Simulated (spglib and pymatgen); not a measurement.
Simulated powder pattern, Co Kα, λ = 1.79026 Å (kinematic, ideal powder, no thermal factors, no anomalous dispersion; the 14 strongest lines at most, above 1 %, up to 2θ = 90°):

| 2θ (°) | I/Imax (%) |
|---|---|
| 13.29 | 21 |
| 16.67 | 26 |
| 33.41 | 17 |
| 40.63 | 14 |
| 41.35 | 100 |
| 42.31 | 11 |
| 43.80 | 18 |
| 50.09 | 28 |
| 51.56 | 17 |
| 53.44 | 16 |
| 54.37 | 16 |
| 54.38 | 10 |
| 74.74 | 12 |
| 88.06 | 13 |

### Question
Pick the candidate that matches the pattern.
(A) TbInIr, P-62m (No. 189), a = b = 7.4554 Å, c = 3.9849 Å, α = β = 90.00°, γ = 120.00°
(B) Tb3Ga8Ir3, Immm (No. 71), a = 4.2290 Å, b = 9.9208 Å, c = 12.3485 Å, α = β = γ = 90.00°
(C) TbGeIr, Pnma (No. 62), a = 6.9026 Å, b = 4.3077 Å, c = 7.5681 Å, α = β = γ = 90.00°
(D) TbGaI, P-3m1 (No. 164), a = b = 4.1842 Å, c = 11.6625 Å, α = β = 90.00°, γ = 120.00°

### Answer
B, Tb3Ga8Ir3, Immm (No. 71), a = 4.2290 Å, b = 9.9208 Å, c = 12.3485 Å, α = β = γ = 90.00°

Other candidates: TbGaI, DFT-relaxed, Materials Project mp-1025099; TbGeIr, DFT-relaxed, Materials Project mp-22755; TbInIr, DFT-relaxed, Materials Project mp-22032.

Structure: Materials Project mp-1103954, relaxed with DFT. (spglib and pymatgen; tolerance 0.01 Å.)
